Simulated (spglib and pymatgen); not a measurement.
**Ba2Cd(BO3)2 in C2/m**

Space group C2/m (No. 12); a = 9.804 Å, b = 5.404 Å, c = 6.767 Å, α = γ = 90.00°, β = 117.95°

| atom | site | symmetry | x | y | z |
|---|---|---|---|---|---|
| Ba | 4i | m | 0.2101 | 0.0000 | 0.6896 |
| Cd | 2a | 2/m | 0.0000 | 0.0000 | 0.0000 |
| B | 4i | m | 0.4393 | 0.0000 | 0.2381 |
| O | 8j | 1 | 0.0210 | 0.2767 | 0.2717 |
| O | 4i | m | 0.2823 | 0.0000 | 0.1735 |

### Question
List all atoms of the conventional cell.

### Answer
22 atoms, in fractional coordinates:

```
atom       x       y       z
----  ------  ------  ------
Ba    0.2101  0.0000  0.6896
Ba    0.2899  0.5000  0.3104
Ba    0.7101  0.5000  0.6896
Ba    0.7899  0.0000  0.3104
Cd    0.0000  0.0000  0.0000
Cd    0.5000  0.5000  0.0000
B     0.0607  0.5000  0.7619
B     0.4393  0.0000  0.2381
B     0.5607  0.0000  0.7619
B     0.9393  0.5000  0.2381
O     0.0210  0.2767  0.2717
O     0.0210  0.7233  0.2717
O     0.4790  0.2233  0.7283
O     0.4790  0.7767  0.7283
O     0.5210  0.2233  0.2717
O     0.5210  0.7767  0.2717
O     0.9790  0.2767  0.7283
O     0.9790  0.7233  0.7283
O     0.2177  0.5000  0.8265
O     0.2823  0.0000  0.1735
O     0.7177  0.0000  0.8265
O     0.7823  0.5000  0.1735
```

Coordinates from mp-1102943 of the Materials Project (computed, not measured). Worked out with spglib and pymatgen to 0.01 Å.
